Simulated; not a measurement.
System: CH3Si (charge -1, singlet). It need not be the lowest isomer of its formula. Whether it binds its extra electron was not tested at this geometry. SMILES: [CH-]=[SiH2]
Geometry: optimised at B3LYP-D3(BJ)/def2-TZVP.

Parts of the frozen-core correlation energy in STO-3G (hartree). Frozen orbitals: 6; correlated occupied orbitals by spin: 6 and 6; virtual: 5 and 5. Spin-orbit coupling is left out. Non-relativistic. The restricted reference is unstable.

| term | value |
|---|---|
| reference (HF) | -324.36169 |
| MP2 opposite-spin | … |
| MP2 same-spin | -0.01655 |
| CCSD correlation | … |
| (T) | … |
| FCI minus CCSD(T) | -0.00111 |
| T1 diagnostic | 0.029 |
| largest doubles amplitude | 0.232 |

Complete the blanks.


- MP2 opposite-spin, value: -0.09550
- CCSD correlation, value: -0.14563
- (T), value: -0.00293
